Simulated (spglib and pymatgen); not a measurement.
# Sm3CuSiS7: one structure

Given:

```cif
data_Cu2S14Si2Sm6
_chemical_formula_sum 'Sm6 Si2 Cu2 S14'
_space_group_name_H-M_alt 'P 1'
_space_group_IT_number 1
_cell_length_a 10.09575
_cell_length_b 10.09575
_cell_length_c 5.75517
_cell_angle_alpha 90.000
_cell_angle_beta 90.000
_cell_angle_gamma 120.000
loop_
_space_group_symop_operation_xyz
  'x, y, z'
loop_
_atom_site_label
_atom_site_type_symbol
_atom_site_fract_x
_atom_site_fract_y
_atom_site_fract_z
_atom_site_occupancy
Sm1 Sm 0.35645 0.23168 0.25011 1
Sm2 Sm 0.12477 0.35645 0.75011 1
Sm3 Sm 0.76832 0.12477 0.25011 1
Sm4 Sm 0.64355 0.76832 0.75011 1
Sm5 Sm 0.87523 0.64355 0.25011 1
Sm6 Sm 0.23168 0.87523 0.75011 1
Si1 Si 0.33333 0.66667 0.33741 1
Si2 Si 0.66667 0.33333 0.83741 1
Cu1 Cu 0.00000 0.00000 0.22010 1
Cu2 Cu 0.00000 0.00000 0.72010 1
S1 S 0.16504 0.91114 0.23223 1
S2 S 0.25390 0.16504 0.73223 1
S3 S 0.08886 0.25390 0.23223 1
S4 S 0.83496 0.08886 0.73223 1
S5 S 0.74610 0.83496 0.23223 1
S6 S 0.91114 0.74610 0.73223 1
S7 S 0.11040 0.58696 0.48351 1
S8 S 0.52344 0.11040 0.98351 1
S9 S 0.41304 0.52344 0.48351 1
S10 S 0.88960 0.41304 0.98351 1
S11 S 0.47656 0.88960 0.48351 1
S12 S 0.58696 0.47656 0.98351 1
S13 S 0.33333 0.66667 0.97023 1
S14 S 0.66667 0.33333 0.47023 1
```

Question: Determine the space group and list the independent atoms.

Answer: Hexagonal, point group 6, Pearson symbol hP24; the primitive cell holds 24 atoms. Sites, in one of the equivalent choices of origin:

Space group P6₃ (No. 173); a = 10.0958 Å, b = 10.0958 Å, c = 5.7552 Å, α = 90.00°, β = 90.00°, γ = 120.00°

```tsv
atom	site	symmetry	x	y	z
Sm	6c	1	0.3564	0.2317	0.2501
Si	2b	3..	0.3333	0.6667	0.3374
Cu	2a	3..	0.0000	0.0000	0.2201
S	6c	1	0.0889	0.2539	0.2322
S	6c	1	0.1104	0.5870	0.4835
S	2b	3..	0.6667	0.3333	0.4702
```

Coordinates from mp-554097 of the Materials Project (computed, not measured). By spglib and pymatgen, symprec 0.01 Å.
